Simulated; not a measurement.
A geometry optimisation was started from the structure below. [Ga(Me)2(NH3)]+, ligands placed rigidly round Ga1: T-shaped.

```xyz
13

Ga    -0.7879     0.0001     0.0006
C     -0.7879     0.0001     2.0373
H     -0.8590    -1.0274     2.3991
H     -1.6371     0.5748     2.4119
H      0.1384     0.4521     2.4000
C     -0.7879     0.0001    -2.0348
H     -0.4131    -0.9578    -2.3976
H     -0.1476     0.8049    -2.4017
H     -1.8022     0.1628    -2.4081
N      1.4806     0.0001     0.0006
H      1.8628    -0.4102    -0.8543
H      1.8666    -0.5403     0.7779
H      1.8743     0.9406     0.0691
```
Charge +1, spin multiplicity 1.

Task: Describe the outcome of relaxing it with B3LYP (VWN5)/def2-TZVP, restricted.

Result: After 18 energy evaluations the energy has fallen by 0.44 eV and the intended bonds are there, in a shape that is planar with angles of 105°, 105° and 150°. The end point (C1): very flat minimum (lowest mode 20 cm⁻¹; its symmetry is not resolved).

Final geometry:
Bond lengths (Å): Ga1–C2 1.946, Ga1–C6 1.946, Ga1–N10 2.145, C2–H3 1.092, C2–H4 1.089, C2–H5 1.092, C6–H7 1.092, C6–H8 1.092, C6–H9 1.089, N10–H11 1.019, N10–H12 1.020, N10–H13 1.021; angles (°): C2–Ga1–C6 149.8, C2–Ga1–N10 105.1, C6–Ga1–N10 105.1, Ga1–C2–H3 110.0, Ga1–C2–H4 110.4, Ga1–C2–H5 110.3, H3–C2–H4 108.8, H3–C2–H5 108.4, H4–C2–H5 109.0, Ga1–C6–H7 110.0, Ga1–C6–H8 110.3, Ga1–C6–H9 110.4, H7–C6–H8 108.4, H7–C6–H9 108.8, H8–C6–H9 109.0, Ga1–N10–H11 112.6, Ga1–N10–H12 112.5, Ga1–N10–H13 111.4, H11–N10–H12 107.3, H11–N10–H13 106.4, H12–N10–H13 106.2.

Bonds are judged by distance (1.2 times the sum of covalent radii, 1.32 for bridging hydrogen, 1.5 where pieces are held stiffly; atoms across a flat four-ring of two O, N, S or halogen bridges, and doubly bridged s-block atoms, are not joined).
